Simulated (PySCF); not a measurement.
C3H3NO, SMILES C(=O)CC#N, singlet at its CAM-B3LYP/def2-SVP optimised geometry (Å):

```
8

N      2.1906    -0.8055    -0.0026
C      1.0390    -0.8430     0.0000
C     -0.4195    -0.8430     0.0000
C     -1.0328     0.5558     0.0000
O     -2.1906     0.7341     0.2355
H     -0.8107    -1.3955     0.8676
H     -0.7855    -1.3668    -0.8991
H     -0.3394     1.3955    -0.2499
```

Computed with CAM-B3LYP/def2-TZVP in PySCF 2.14.0.

Map of the deformation density (molecule minus spherical neutral atoms) (e/bohr³) on the plane z = 0.8 Å:

```
|222222222222222222222222222|
|222222222222222222222222222|
|222222222222222222222222222|
|222222222222222222222222222|
|222222222222222222222222222|
|222222222222222222222222222|
|222222222111122222222222222|
|222222221111111222222222222|
|222222221111111122222222222|
|222222221111111122222222222|
|222222111111111112222222222|
|222222101200111111122222222|
|222222222100111111111222222|
|222222221111111111111122222|
|222222211111111111211222222|
|222222211122111112211222222|
|222222111147411112211222222|
|222222111149411111211122222|
|222222211112211111111122222|
|222222211111111111111222222|
|222222221111111111122222222|
|222222222111111122222222222|
|222222222222222222222222222|
|222222222222222222222222222|
|222222222222222222222222222|
|222222222222222222222222222|
|222222222222222222222222222|
```
Scale: ten equal steps from -0.025 (start of '0') to 0.095 (end of '9'), in the order '0123456789'; x runs from -4.50 to 4.50, y from -4.50 (bottom) to 4.50 (top).
